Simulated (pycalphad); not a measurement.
Computed with pycalphad from the COST 507 light-alloy database (1999), at 1 atm. The database dates from 1999; later assessments differ in places, in temperatures and in the compounds included. Kinetics are ignored, which matters at the lower temperatures.

Molar enthalpy of Y-1.207Cu (wt.%) in equilibrium (SER reference):

```csv
T (K),H (kJ/mol),phases
1950,69.73,LIQUID
1875,66.51,LIQUID
1800,63.29,LIQUID
1725,50.26,HCP_A3 + LIQUID
1650,43.53,HCP_A3 + LIQUID
1575,40.02,HCP_A3 + LIQUID
1500,37.08,HCP_A3 + LIQUID
1425,34.32,HCP_A3 + LIQUID
1350,31.65,HCP_A3 + LIQUID
1275,29.05,HCP_A3 + LIQUID
1200,26.51,HCP_A3 + LIQUID
1125,24.02,HCP_A3 + LIQUID
1050,21.12,HCP_A3 + CUY
975,18.75,HCP_A3 + CUY
900,16.43,HCP_A3 + CUY
825,14.14,HCP_A3 + CUY
750,11.90,HCP_A3 + CUY
675,9.70,HCP_A3 + CUY
600,7.54,HCP_A3 + CUY
525,5.42,HCP_A3 + CUY
```

Cooling from 1800 K to 1050 K, across the freezing range, releases 42.2 kJ/mol, or 477 J/g. The slope is 43 J/(mol K) in the liquid and 32 J/(mol K) just below the solidus, where it includes any heat of precipitation. Liquidus 1762 K, solidus 1070 K. Changes were sought between steps of 75 K, so a narrower field can be missed.

Database names, with the compositions (at.%) that they take in these runs: CUY: Y 50 Cu 50. HCP_A3 is hcp.
